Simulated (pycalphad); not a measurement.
Source of the numbers: pycalphad with the COST 507 light-alloy database (1999); pressure 1 atm. The database dates from 1999; later assessments differ in places, in temperatures and in the compounds included. Amounts are mole fractions of atoms.

Alloy Ti-24.62Mn (at.%). At 1590 K the liquid holds 26.4 and the BCC_A2 solid 15.8 at.% Mn; the final invariant liquid holds 38 at.%.

Task: Use the Scheil equation x_L = x₀ f_L^(k−1) with a constant partition coefficient to estimate the liquid left at the invariant point, and compare with a stepwise Scheil-Gulliver run on the full database.

Result: k = 0.60, so f_L = (38/24.62)^(1/(k − 1)) ≈ 0.34. The stepwise run (steps of 4 K), in which k changes along the path, leaves 0.26 at 1456 K.

BCC_A2 is bcc.
